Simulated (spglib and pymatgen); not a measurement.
An unreduced description of a crystal follows.

```
CELL_PARAMETERS angstrom
     -1.82706     3.16456     0.00000
     -1.82706    -1.05485    20.30161
      1.82706    -1.05485    20.30161
ATOMIC_POSITIONS crystal
  Br 0.80374 0.48129 0.49427
  Br 0.91138 0.58893 0.70954
  Br 0.30374 0.98129 0.49427
  Br 0.41138 0.08893 0.70954
  N  0.20508 0.88264 0.29695
  N  0.70508 0.38264 0.29695
  N  0.51003 0.18759 0.90685
  N  0.01003 0.68759 0.90685
  Zr 0.54554 0.22310 0.97787
  Zr 0.04554 0.72310 0.97787
  Zr 0.16957 0.84713 0.22593
  Zr 0.66957 0.34713 0.22593
```

Question: Determine the space group and list the independent atoms.

Answer: Trigonal, point group -3m, Pearson symbol hR6; the primitive cell holds 6 atoms. Sites, in one of the equivalent choices of origin:

Space group R-3m, hexagonal axes (No. 166); a = b = 3.6541 Å, c = 30.4524 Å, α = β = 90.00°, γ = 120.00°

```tsv
atom	site	symmetry	x	y	z
Zr	6c	3m	0.0000	0.0000	0.1240
Br	6c	3m	0.0000	0.0000	0.3924
N	6c	3m	0.0000	0.0000	0.1950
```

Structure: Materials Project mp-541912, relaxed with DFT. Analysis: spglib and pymatgen, 0.01 Å.
